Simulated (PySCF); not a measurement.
Gas-phase reaction: 2 N2 + H3SiSiCl3 + 2 SiH4 → SiCl3NH2 + 3 HSiNH2

Method: PySCF energies plus ideal-gas RRHO corrections (1 bar). † marks an energy on the PBE0/def2-TZVP geometry and frequencies. All species are closed-shell singlets. B3LYP is the form with VWN-RPA correlation. H3SiSiCl3, SiCl3NH2, HSiNH2: computed as isolated molecules; such fragments, hydroxides, amides, oligomers or adducts are transient or little studied in the gas.

HF/def2-TZVP† gives ΔH°(298 K) = 249 kJ.

**Question.** What do PBE0/def2-SVP†, B3LYP/def2-TZVP†, r2SCAN/def2-TZVP† give?

**Answer.** PBE0/def2-SVP†: 112 kJ; B3LYP/def2-TZVP†: 125 kJ; r2SCAN/def2-TZVP†: 122 kJ. For scale, ΔH°(298 K) is 249 kJ at this level, 98 kJ at ωB97M-V/def2-TZVP†, and runs from -41 to 291 kJ over the 19 levels computed.
